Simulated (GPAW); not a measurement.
A self-consistent single point of Mg (P-1, 2 atoms in the cell) with GPAW.

Method of the run: PBE, GPAW PAW datasets PBE (gpaw-data 1.0.1) (plane waves; GPAW).

The change in words: atoms moved at random. Reference geometry:
```yaml
crystal:
  lattice:
    - [1.64352, -2.84666, 0.00000]
    - [1.64352, 2.84666, 0.00000]
    - [0.00000, 0.00000, 5.33504]
  atoms:
    - { symbol: Mg, position: [0.33333, 0.66667, 0.25000] }
    - { symbol: Mg, position: [0.66667, 0.33333, 0.75000] }
```

Reference input (self-consistent single point, DFT PBE, plane waves, GPAW PAW datasets PBE (gpaw-data 1.0.1)): mode = pw; ecut = 800 eV; xc = PBE; kpts = 12 12 6; mesh shift (steps) = 0 0 0; occupations.name = fermi-dirac; occupations.width = 0.1 eV; nbands = -6; symmetry.symmorphic = false; symmetry.tolerance = 0.0005; maxiter = 100. This run's input differs from it in these lines:

```diff
@@ -8,4 +8,4 @@
                     [0.000000, 0.000000, 5.335040]],
-              scaled_positions=[[0.333333, 0.666667, 0.250000],
-                                [0.666667, 0.333333, 0.750000]],
+              scaled_positions=[[0.325653, 0.663123, 0.250145],
+                                [0.674347, 0.336877, 0.749855]],
               pbc=True)
```

Log, with long lists cut:

```
     iter     time        total  log10-change:
                         energy   eigst   dens
iter:   1 --:--:--    -3.146133
iter:   2 --:--:--    -3.189319   -0.11  -1.53
iter:   3 --:--:--    -3.206448   -1.74  -1.56
iter:   4 --:--:--    -3.212992   -2.19  -1.94
iter:   5 --:--:--    -3.212913c  -3.21  -2.89
iter:   6 --:--:--    -3.211646c  -3.97  -2.89
iter:   7 --:--:--    -3.211391c  -4.13  -3.05
iter:   8 --:--:--    -3.211325c  -4.44  -3.65
iter:   9 --:--:--    -3.211311c  -5.29  -3.44
iter:  10 --:--:--    -3.211308c  -6.76  -4.20c
iter:  11 --:--:--    -3.211305c  -6.72  -4.18c
iter:  12 --:--:--    -3.211304c  -7.66c -4.96c
Converged after 12 iterations.

Dipole moment: (-0.000000, -0.000000, 0.000000) |e|*Ang

Energy contributions relative to reference atoms: (reference = -10899.289777)

Kinetic:         -6.153775
Potential:       +7.731067
External:        +0.000000
XC:              -4.729824
Entropy (-ST):   -0.028292
Local:           -0.044627
SIC:             +0.000000
--------------------------
Free energy:     -3.225451
Extrapolated:    -3.211304

Showing only first 2 kpts
 Kpt  Band  Eigenvalues  Occupancy
  0     8     -3.51224    2.00000
  0     9      1.52095    2.00000
  0    10      1.82200    1.99999
  0    11     13.47409    0.00000

  1     8     -3.36493    2.00000
  1     9      0.10619    2.00000
  1    10      3.49558    0.02295
  1    11     12.91713    0.00000

Fermi level: 3.04998

No gap
No difference between direct/indirect transitions
Energy (eV): -3.211304

Forces in eV/Ang:
  0 Mg    0.02173   -0.01373   -0.00000
  1 Mg   -0.02173    0.01373    0.00000

Stress tensor:
     0.014864     0.000405     0.000000
     0.000405     0.015382     0.000000
     0.000000     0.000000     0.018166
Stress (GPa, Voigt): [2.3815 2.4645 2.9105 0.     0.     0.0649]
```

The run converged in 12 iterations. GPAW prints stress with tension positive. Against the reference run the free energy stays essentially unchanged (within 1 meV/atom), the pressure stays at -2.59 GPa and the largest force goes from 0.000 to 0.026 eV/Å.

The starting cell has typed, rounded lattice constants, without a prior relaxation at this level. Its lattice was rescaled by a random factor within 2.5 % of one. For this run, on top of that: atoms moved at random.

Cost on one core of a shared machine: roughly 4 min.
